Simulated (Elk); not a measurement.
Elk run on CuCl (R3m, 2 atoms in the cell): self-consistent single point.

Method: PBEsol, all-electron FP-LAPW, Elk's shipped species files, APW+lo basis with extra local orbitals (Elk).

The change in words: lattice scaled by 0.98; ngridk: 4 4 4 → 6 6 6. Reference geometry:
```
CELL_PARAMETERS angstrom
      0.00000     2.71312     2.71312
      2.71312     0.00000     2.71312
      2.71312     2.71312     0.00000
ATOMIC_POSITIONS crystal
  Cu 0.00532 0.00532 0.00532
  Cl 0.25000 0.25000 0.25000
```

Reference input (self-consistent single point, DFT, PBEsol, all-electron FP-LAPW, Elk's shipped species files, APW+lo basis with extra local orbitals): xctype = 22; rgkmax = 8; stype = 3; swidth = 0.000734986 Ha; ngridk = 4 4 4; gmaxvr = 16 1/bohr; nxlo = 2; lorbcnd = true; rmtscf = 0.88; lmaxi = 2. This run's input differs from it in these lines:

```diff
@@ -34,5 +34,5 @@
 avec
-    0.0000000000    2.7131150000    2.7131150000
-    2.7131150000    0.0000000000    2.7131150000
-    2.7131150000    2.7131150000    0.0000000000
+    0.0000000000    2.6588530000    2.6588530000
+    2.6588530000    0.0000000000    2.6588530000
+    2.6588530000    2.6588530000    0.0000000000
 
@@ -48,3 +48,3 @@
 ngridk
-  4 4 4
+  6 6 6
```

Output, abridged:

```
│ Self-consistent loop started │
│ Loop number : 1 │
 total energy                :     -2110.68807149
│ Loop number : 2 │
 total energy                :     -2111.11407528
RMS change in Kohn-Sham potential (target) :   0.3209249561     (  0.1000000000E-05)
Absolute change in total energy (target)   :   0.4260037987     (  0.1000000000E-03)
│ Loop number : 3 │
 total energy                :     -2110.95506914
RMS change in Kohn-Sham potential (target) :   0.3198589325     (  0.1000000000E-05)
Absolute change in total energy (target)   :   0.5250519891E-01 (  0.1000000000E-03)
│ Loop number : 4 │
   [... lines left out ...]
Absolute change in total energy (target)   :   0.1893752804E-02 (  0.1000000000E-03)
│ Loop number : 13 │
 total energy                :     -2114.59903820
RMS change in Kohn-Sham potential (target) :   0.1873452600E-05 (  0.1000000000E-05)
Absolute change in total energy (target)   :   0.5514969703E-03 (  0.1000000000E-03)
│ Loop number : 14 │
 total energy                :     -2114.59899019
RMS change in Kohn-Sham potential (target) :   0.3065529627E-06 (  0.1000000000E-05)
Absolute change in total energy (target)   :   0.8985771046E-04 (  0.1000000000E-03)
Convergence targets achieved

│ Loop number : 15 │

Energies :
 Fermi                       :     0.176398417586
 total energy                :     -2114.59899199

Density of states at Fermi energy :   0.9268859192E-04
 (states/Hartree/unit cell)

Estimated indirect band gap :   0.1844783737E-01
 from k-point      1 to k-point      1
Estimated direct band gap   :   0.1844783737E-01
 at k-point      1

Charges :
 core                        :    22.00000000
 valence                     :    24.00000000
 interstitial                :    3.530889700
 muffin-tins (core leakage)
  species :    1 (Cu)
   atom    1                 :    27.63039870     (  0.8387733257E-03)
  species :    2 (Cl)
   atom    1                 :    14.83871160     (  0.1097847385E-03)
 total in muffin-tins        :    42.46911030
 total calculated charge     :    45.99162230
 total charge                :    46.00000000
 error                       :   0.8377697610E-02

│ Self-consistent loop stopped │
```

The run converged in 15 iterations. The count includes the last loop, which Elk runs after its targets are met. Against the reference run the free energy falls by 20.8 meV/atom and the gap on the mesh goes from 0.395 to 0.502 eV.

The starting cell has typed, rounded lattice constants, without a prior relaxation at this level. Its lattice was rescaled by up to half a per cent. One atom was moved a little off its site on purpose. For this run, on top of that: lattice scaled by 0.98. Values depend on the basis (sphere radii, cutoffs, local orbitals), which need not be converged.

Cost on one core of a shared machine: roughly 50 s.
